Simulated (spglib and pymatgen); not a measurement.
Space group P2₁2₁2₁ (No. 19); a = 3.961 Å, b = 6.258 Å, c = 13.476 Å, α = β = γ = 90.00°

```json
[
 {"atom": "Dy", "site": "4a", "symmetry": "1", "x": "0.2577", "y": "0.2483", "z": "0.1331"},
 {"atom": "Cu", "site": "4a", "symmetry": "1", "x": "0.2269", "y": "0.1261", "z": "0.4525"},
 {"atom": "S", "site": "4a", "symmetry": "1", "x": "0.7604", "y": "0.0027", "z": "0.0386"},
 {"atom": "S", "site": "4a", "symmetry": "1", "x": "0.2570", "y": "0.0128", "z": "0.7949"}
]
```

The cell is strained by +3 % along [001]; perpendicular directions and fractional coordinates are kept.

Which space group has the crystal after this change?

Orthorhombic, point group 222 (order 4, from 4), Pearson symbol oP16. Geometry alone; nothing is said of energy. Sites in one of the equivalent settings:

Space group P2₁2₁2₁ (No. 19); a = 3.961 Å, b = 6.258 Å, c = 13.880 Å, α = 90.00°, β = 90.00°, γ = 90.00°

```
atom  site  symmetry       x       y       z
----  ----  --------  ------  ------  ------
Dy      4a         1  0.2577  0.2483  0.1331
Cu      4a         1  0.2269  0.1261  0.4525
S       4a         1  0.7604  0.0027  0.0386
S       4a         1  0.2570  0.0128  0.7949
```

Coordinates from mp-554120 of the Materials Project (computed, not measured). Worked out with spglib and pymatgen to 0.01 Å.
